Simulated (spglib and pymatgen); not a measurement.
**LiSiB₆ structure problem**

Space group Cmce (No. 64); a = 6.101 Å, b = 10.975 Å, c = 8.414 Å, α = β = γ = 90.00°

```json
[
 {"atom": "Li", "site": "8f", "symmetry": "m..", "x": "0.0000", "y": "0.3256", "z": "0.1599"},
 {"atom": "Si", "site": "8f", "symmetry": "m..", "x": "0.0000", "y": "0.1656", "z": "0.3797"},
 {"atom": "B", "site": "16g", "symmetry": "1", "x": "0.2346", "y": "0.0794", "z": "0.0316"},
 {"atom": "B", "site": "8f", "symmetry": "m..", "x": "0.0000", "y": "0.3479", "z": "0.4439"},
 {"atom": "B", "site": "8f", "symmetry": "m..", "x": "0.0000", "y": "0.1006", "z": "0.1507"},
 {"atom": "B", "site": "16g", "symmetry": "1", "x": "0.1592", "y": "0.4606", "z": "0.3344"}
]
```

List the strongest reflections for Cu Kα radiation (λ = 1.54184 Å).

Simulated powder pattern, Cu Kα, λ = 1.54184 Å (kinematic, ideal powder, no thermal factors, no anomalous dispersion; the 30 strongest lines at most, above 1 %, up to 2θ = 90°):

```csv
2θ (°),d (Å),I/Imax (%),hkl
16.15,5.488,21,(020)
19.31,4.596,44,(021)
19.71,4.504,9.0,(111)
21.12,4.207,14,(002)
27.00,3.303,100,(112)
29.28,3.050,30,(200)
30.41,2.940,47,(131)
32.64,2.744,23,(040)
33.61,2.666,56,(220)
34.38,2.609,13,(041)
35.31,2.542,29,(221)
35.96,2.497,21,(023)
43.00,2.103,15,(004)
43.27,2.091,49,(133)
44.41,2.040,16,(240)
45.20,2.006,11,(151)
46.69,1.945,9.4,(311)
49.14,1.854,15,(152)
50.54,1.806,11,(312)
52.87,1.732,26,(204)
55.72,1.650,9.6,(243)
56.52,1.628,8.0,(313)
58.87,1.569,22,(260)
60.72,1.525,12,(400)
63.53,1.464,10,(244)
65.33,1.428,17,(172)
65.61,1.423,18,(225)
66.50,1.406,18,(352)
67.91,1.380,8.8,(064)
70.66,1.333,8.2,(440)
```

Structure: Materials Project mp-973391, relaxed with DFT. Worked out with spglib and pymatgen to 0.01 Å.
